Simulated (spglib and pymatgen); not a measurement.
## LiAg structure problem

```
CELL_PARAMETERS angstrom
     -2.32814     2.32814     3.02660
      2.32814    -2.32814     3.02660
      2.32814     2.32814    -3.02660
ATOMIC_POSITIONS crystal
  Li 0.25000 0.75000 0.50000
  Li 0.50000 0.50000 0.00000
  Ag 0.75000 0.25000 0.50000
  Ag 0.00000 0.00000 0.00000
```

Problem. Compute the reciprocal basis b1, b2, b3 (a_i·b_j = 2π δ_ij).

Solution. rows in 1/Å:
```
0.0000  1.3494  1.0380
1.3494  0.0000  1.0380
1.3494  1.3494  0.0000
```

Zone volume 3.780 Å⁻³.

Problem. How many irreducible k-points remain of a Γ-centred 10×10×10 mesh, with time reversal?

Solution. 102 of 1000.

The structure is the DFT-relaxed one (GGA, GGA+U or r2SCAN) of Materials Project entry mp-1018026. By spglib and pymatgen, symprec 0.01 Å.
